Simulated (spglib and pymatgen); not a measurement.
**CsK$_{2}$BiCl$_{6}$: one structure**

Space group C2/c (No. 15); a = 26.0666 Å, b = 7.9067 Å, c = 13.2585 Å, α = γ = 90.00°, β = 99.03°

| atom | site | symmetry | x | y | z |
|---|---|---|---|---|---|
| K | 8f | 1 | 0.3433 | 0.1868 | 0.3688 |
| K | 8f | 1 | 0.1620 | 0.1853 | 0.2995 |
| Cs | 8f | 1 | 0.4486 | 0.2368 | 0.0697 |
| Bi | 4c | -1 | 0.2500 | 0.2500 | 0.0000 |
| Bi | 4e | 2 | 0.0000 | 0.2219 | 0.2500 |
| Cl | 8f | 1 | 0.2502 | 0.3889 | 0.1921 |
| Cl | 8f | 1 | 0.0652 | 0.4572 | 0.1850 |
| Cl | 8f | 1 | 0.1726 | 0.0320 | 0.0265 |
| Cl | 8f | 1 | 0.3258 | 0.0236 | 0.0740 |
| Cl | 8f | 1 | 0.0643 | 0.0286 | 0.7005 |
| Cl | 8f | 1 | 0.0581 | 0.2341 | 0.4383 |

Question: Which reflections appear in the electron diffraction pattern down [110]?

Answer: one of each Friedel pair, out to 0.40 1/Å (kinematic intensities, thin crystal, no double diffraction; above 0.5 % of the strongest):

```tsv
hkl	g (1/Å)	d (Å)	I (%)
1 -1 -1	0.150	6.681	1.0
002	0.153	6.547	1.0
1 -1 1	0.156	6.419	16
1 -1 -2	0.197	5.066	1.8
1 -1 -3	0.259	3.858	100
2 -2 0	0.265	3.779	11
1 -1 3	0.270	3.706	2.6
2 -2 -1	0.272	3.676	0.7
2 -2 -2	0.299	3.340	0.8
004	0.305	3.274	15
2 -2 2	0.312	3.210	21
1 -1 -4	0.327	3.056	41
1 -1 4	0.338	2.955	3.5
2 -2 -3	0.342	2.924	3.2
1 -1 -5	0.398	2.511	0.6
3 -3 -1	0.401	2.495	1.1
```

Structure: Materials Project mp-571371, relaxed with DFT. Worked out with spglib and pymatgen to 0.01 Å.
